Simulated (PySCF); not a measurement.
Gas-phase reaction: (CH₃)₂S = H₂S + C₂H₄

Energies from PySCF, thermal terms from the rigid-rotor harmonic-oscillator model, ideal gas at 1 bar. † marks an energy on the PBE0/def2-TZVP geometry and frequencies; other levels use their own. MP2 freezes the core. All species are closed-shell singlets. MP2 isn't extrapolated to the basis-set limit; its ΔH°(298 K) is 68.5 kJ in def2-SVP and 79.5 kJ in def2-TZVPP. The harmonic model lacks anharmonicity and excited electronic states, which grow with temperature; levels with a mode under 35 cm⁻¹ are left out. Internal rotation in (CH₃)₂S is treated as a harmonic vibration of one conformer, which makes the entropy rough.

```tsv
level	ΔE electronic, kJ	ΔH°(298 K), kJ	ΔS°(298 K), J/K	ΔG°(600 K), kJ
BLYP/def2-TZVP†	65	45	142	-40
MP2/def2-TZVPP†	99	80	142	-6
PBE/def2-SVP	99	80	141	-5
PBE0/def2-SVP†	105	85	142	0
ωB97M-V/def2-TZVP†	96	77	142	-8
```
ΔH° is lowest at BLYP/def2-TZVP† and highest at PBE0/def2-SVP†. No reference value is set beside these.
